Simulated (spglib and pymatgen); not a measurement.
Space group P6/mmm (No. 191); a = 5.439 Å, b = 5.439 Å, c = 3.011 Å, α = 90.00°, β = 90.00°, γ = 120.00°

```csv
atom,site,symmetry,x,y,z
Lu,1a,6/mmm,0.0000,0.0000,0.0000
B,2c,-6m2,0.3333,0.6667,0.0000
Ru,3g,mmm,0.5000,0.5000,0.5000
```

### Question
Generate every atomic position in the conventional cell.

### Answer
6 atoms, in fractional coordinates:

```
atom       x       y       z
----  ------  ------  ------
Lu    0.0000  0.0000  0.0000
B     0.3333  0.6667  0.0000
B     0.6667  0.3333  0.0000
Ru    0.0000  0.5000  0.5000
Ru    0.5000  0.0000  0.5000
Ru    0.5000  0.5000  0.5000
```

Structure: Materials Project mp-5578, relaxed with DFT. By spglib and pymatgen, symprec 0.01 Å.
